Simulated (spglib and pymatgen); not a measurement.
YRe₂ structure problem

Space group P6₃/mmc (No. 194); a = b = 5.4123 Å, c = 8.8214 Å, α = β = 90.00°, γ = 120.00°

```csv
atom,site,symmetry,x,y,z
Y,4f,3m.,0.3333,0.6667,0.0625
Re,6h,mm2,0.3417,0.1709,0.2500
Re,2a,-3m.,0.0000,0.0000,0.0000
```

Task: Which reflections appear in the electron diffraction pattern down [001]?

Result: one of each Friedel pair, out to 0.56 1/Å (kinematic intensities, thin crystal, no double diffraction; above 0.5 % of the strongest):

```json
[
 {"hkl": "100", "g (1/Å)": "0.213", "d (Å)": "4.687", "I (%)": "6.5"},
 {"hkl": "1 -1 0", "g (1/Å)": "0.213", "d (Å)": "4.687", "I (%)": "6.5"},
 {"hkl": "010", "g (1/Å)": "0.213", "d (Å)": "4.687", "I (%)": "6.5"},
 {"hkl": "2 -1 0", "g (1/Å)": "0.370", "d (Å)": "2.706", "I (%)": "26"},
 {"hkl": "110", "g (1/Å)": "0.370", "d (Å)": "2.706", "I (%)": "26"},
 {"hkl": "1 -2 0", "g (1/Å)": "0.370", "d (Å)": "2.706", "I (%)": "26"},
 {"hkl": "200", "g (1/Å)": "0.427", "d (Å)": "2.344", "I (%)": "14"},
 {"hkl": "2 -2 0", "g (1/Å)": "0.427", "d (Å)": "2.344", "I (%)": "14"},
 {"hkl": "020", "g (1/Å)": "0.427", "d (Å)": "2.344", "I (%)": "14"},
 {"hkl": "3 -1 0", "g (1/Å)": "0.564", "d (Å)": "1.772", "I (%)": "6.1"},
 {"hkl": "3 -2 0", "g (1/Å)": "0.564", "d (Å)": "1.772", "I (%)": "6.1"},
 {"hkl": "210", "g (1/Å)": "0.564", "d (Å)": "1.772", "I (%)": "6.1"},
 {"hkl": "2 -3 0", "g (1/Å)": "0.564", "d (Å)": "1.772", "I (%)": "6.1"},
 {"hkl": "120", "g (1/Å)": "0.564", "d (Å)": "1.772", "I (%)": "6.1"},
 {"hkl": "1 -3 0", "g (1/Å)": "0.564", "d (Å)": "1.772", "I (%)": "6.1"}
]
```

Coordinates from mp-570923 of the Materials Project (computed, not measured). By spglib and pymatgen, symprec 0.01 Å.
